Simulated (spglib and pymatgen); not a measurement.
```cif
data_AsMgPt5
_chemical_formula_sum 'Mg1 As1 Pt5'
_space_group_name_H-M_alt 'P4/mmm'
_space_group_IT_number 123
_space_group_name_Hall '-P 4 2'
_cell_length_a 3.94991
_cell_length_b 3.94991
_cell_length_c 7.12742
_cell_angle_alpha 90.000
_cell_angle_beta 90.000
_cell_angle_gamma 90.000
loop_
_atom_site_label
_atom_site_type_symbol
_atom_site_symmetry_multiplicity
_atom_site_Wyckoff_symbol
_atom_site_fract_x
_atom_site_fract_y
_atom_site_fract_z
_atom_site_occupancy
Mg1 Mg 1 a 0.00000 0.00000 0.00000 1
As1 As 1 d 0.50000 0.50000 0.50000 1
Pt1 Pt 1 c 0.50000 0.50000 0.00000 1
Pt2 Pt 4 i 0.00000 0.50000 0.27910 1
```

Problem. How many optical modes are there at Γ, of which symmetry, and which show in IR and Raman spectra?

Solution. Point group 4/mmm, 7 atoms in the primitive cell, 21 modes. Γ = A1g + B1g + 2Eg + 4A2u + B2u + 5Eu. Acoustic: A2u + Eu. IR active: 3A2u + 4Eu. Raman active: A1g + B1g + 2Eg. Silent: B2u. (Labels as in phonopy's character tables, standard setting.)

Coordinates from mp-865146 of the Materials Project (computed, not measured). By spglib and pymatgen, symprec 0.01 Å.
